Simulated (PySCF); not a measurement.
Gas-phase reaction: InHCl2 ⇌ InH + Cl2

Method: PySCF energies (xtb for GFN2) plus ideal-gas RRHO corrections (1 bar). † marks an energy on the PBE0/def2-TZVP geometry and frequencies; other levels use their own. All species are closed-shell singlets. In: scalar-relativistic def2 core potential, no spin-orbit coupling. InHCl2, InH: computed as isolated molecules; such fragments, hydroxides, amides, oligomers or adducts are transient or little studied in the gas.

PBE/def2-TZVP† gives ΔH°(298 K) = 376 kJ.

Q: What do PBE0/def2-TZVP, GFN2-xTB, ωB97X-V/def2-TZVP† give?

A: PBE0/def2-TZVP: 401 kJ; GFN2-xTB: 297 kJ; ωB97X-V/def2-TZVP†: 420 kJ. For scale, ΔH°(298 K) is 376 kJ at this level, 408 kJ at ωB97M-V/def2-TZVP†, and runs from 297 to 453 kJ over the 18 levels computed.
